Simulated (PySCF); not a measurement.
Gas-phase reaction: 2 CH3SiH + 2 CH3 + H3SiCCH = 3 vinylsilane

Computed with PySCF and rigid-rotor harmonic-oscillator thermochemistry at 1 bar. † marks an energy on the PBE0/def2-TZVP geometry and frequencies; other levels use their own. 6-31G* has spherical d functions here. Open shells (unrestricted): CH3 (multiplicity 2); the rest are closed-shell singlets. CH3SiH: computed as isolated molecules; such fragments, hydroxides, amides, oligomers or adducts are transient or little studied in the gas.

r2SCAN/def2-TZVP† gives ΔH°(298 K) = -658 kJ.

What do M06-2X/def2-TZVP†, PBE/def2-TZVP†, HF/6-31G* give?

M06-2X/def2-TZVP†: -655 kJ; PBE/def2-TZVP†: -660 kJ; HF/6-31G*: -527 kJ. For scale, ΔH°(298 K) is -658 kJ at this level, -663 kJ at ωB97M-V/def2-TZVP†, and runs from -793 to -527 kJ over the 20 levels computed.
